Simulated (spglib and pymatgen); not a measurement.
```yaml
crystal:
  lattice:
    - [6.00460, 0.00000, 0.00000]
    - [0.00000, 4.00620, 0.00000]
    - [0.00000, 0.00000, 6.50183]
  atoms:
    - { symbol: Sn, position: [0.80722, 0.75000, 0.59331] }
    - { symbol: Sn, position: [0.19278, 0.25000, 0.40669] }
    - { symbol: Sn, position: [0.69278, 0.25000, 0.09331] }
    - { symbol: Sn, position: [0.30722, 0.75000, 0.90669] }
    - { symbol: Pd, position: [0.99122, 0.75000, 0.19382] }
    - { symbol: Pd, position: [0.00878, 0.25000, 0.80618] }
    - { symbol: Pd, position: [0.50878, 0.25000, 0.69382] }
    - { symbol: Pd, position: [0.49122, 0.75000, 0.30618] }
```

**Question.** Give it as an XYZ file.

**Answer.** 
```xyz
8
Lattice="6.0046 0.0000 0.0000 0.0000 4.0062 0.0000 0.0000 0.0000 6.5018" Properties=species:S:1:pos:R:3 pbc="T T T"
Sn     4.8470     3.0046     3.8576
Sn     1.1576     1.0015     2.6442
Sn     4.1599     1.0015     0.6067
Sn     1.8447     3.0046     5.8951
Pd     5.9519     3.0046     1.2602
Pd     0.0527     1.0015     5.2416
Pd     3.0550     1.0015     4.5111
Pd     2.9496     3.0046     1.9907
```

The structure is the DFT-relaxed one (GGA, GGA+U or r2SCAN) of Materials Project entry mp-2369. By spglib and pymatgen, symprec 0.01 Å.
